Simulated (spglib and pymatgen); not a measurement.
The cell below is in an arbitrary setting: basis, origin, orientation and order of atoms are not standard.

```
Pr(MnCo2)4
1.0
    7.43923    -6.01992    -1.13766
   -6.22087    -0.27267     1.58304
   -7.61774    -5.68755    -1.58041
Co Mn Pr
8 4 1
Direct
  0.35702   0.05042   0.03894
  0.21798   0.23914   0.30554
  0.85702   0.79530   0.66650
  0.49606   0.79530   0.30554
  0.85702   0.23914   0.94458
  0.35702   0.98402   0.57214
  0.59042   0.98402   0.80554
  0.12362   0.05042   0.80554
  0.85702   0.01722   0.80554
  0.35702   0.01722   0.80554
  0.35702   0.01722   0.30554
  0.85702   0.01722   0.30554
  0.85702   0.51722   0.30554
```

Find the space group, the conventional cell and the occupied Wyckoff positions.

Tetragonal, point group 4/mmm, Pearson symbol tI26; the primitive cell holds 13 atoms. Sites, in one of the equivalent choices of origin:

Space group I4/mmm (No. 139); a = b = 8.500 Å, c = 4.542 Å, α = β = γ = 90.00°

```json
[
 {"atom": "Pr", "site": "2a", "symmetry": "4/mmm", "x": "0.0000", "y": "0.0000", "z": "0.0000"},
 {"atom": "Mn", "site": "8f", "symmetry": "..2/m", "x": "0.2500", "y": "0.2500", "z": "0.2500"},
 {"atom": "Co", "site": "8i", "symmetry": "m2m.", "x": "0.0000", "y": "0.3610", "z": "0.0000"},
 {"atom": "Co", "site": "8j", "symmetry": "m2m.", "x": "0.0000", "y": "0.2334", "z": "0.5000"}
]
```

The structure is the DFT-relaxed one (GGA, GGA+U or r2SCAN) of Materials Project entry mp-1104566. By spglib and pymatgen, symprec 0.01 Å.
